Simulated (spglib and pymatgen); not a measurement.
LiCdFeF₆ in P-31c

Space group P-31c (No. 163); a = 5.2200 Å, b = 5.2200 Å, c = 9.7041 Å, α = 90.00°, β = 90.00°, γ = 120.00°

```tsv
atom	site	symmetry	x	y	z
Li	2d	3.2	0.6667	0.3333	0.2500
Cd	2b	-3..	0.0000	0.0000	0.0000
Fe	2c	3.2	0.3333	0.6667	0.2500
F	12i	1	0.0141	0.3606	0.3614
```

Question: Generate every atomic position in the conventional cell.

Answer: 18 atoms, in fractional coordinates:

```json
[
 {"atom": "Li", "x": "0.3333", "y": "0.6667", "z": "0.7500"},
 {"atom": "Li", "x": "0.6667", "y": "0.3333", "z": "0.2500"},
 {"atom": "Cd", "x": "0.0000", "y": "0.0000", "z": "0.0000"},
 {"atom": "Cd", "x": "0.0000", "y": "0.0000", "z": "0.5000"},
 {"atom": "Fe", "x": "0.3333", "y": "0.6667", "z": "0.2500"},
 {"atom": "Fe", "x": "0.6667", "y": "0.3333", "z": "0.7500"},
 {"atom": "F", "x": "0.0141", "y": "0.3606", "z": "0.3614"},
 {"atom": "F", "x": "0.0141", "y": "0.6535", "z": "0.1386"},
 {"atom": "F", "x": "0.3465", "y": "0.3606", "z": "0.1386"},
 {"atom": "F", "x": "0.3465", "y": "0.9859", "z": "0.3614"},
 {"atom": "F", "x": "0.3606", "y": "0.0141", "z": "0.8614"},
 {"atom": "F", "x": "0.3606", "y": "0.3465", "z": "0.6386"},
 {"atom": "F", "x": "0.6394", "y": "0.6535", "z": "0.3614"},
 {"atom": "F", "x": "0.6394", "y": "0.9859", "z": "0.1386"},
 {"atom": "F", "x": "0.6535", "y": "0.0141", "z": "0.6386"},
 {"atom": "F", "x": "0.6535", "y": "0.6394", "z": "0.8614"},
 {"atom": "F", "x": "0.9859", "y": "0.3465", "z": "0.8614"},
 {"atom": "F", "x": "0.9859", "y": "0.6394", "z": "0.6386"}
]
```

The structure is the DFT-relaxed one (GGA, GGA+U or r2SCAN) of Materials Project entry mp-1211087. Analysis: spglib and pymatgen, 0.01 Å.
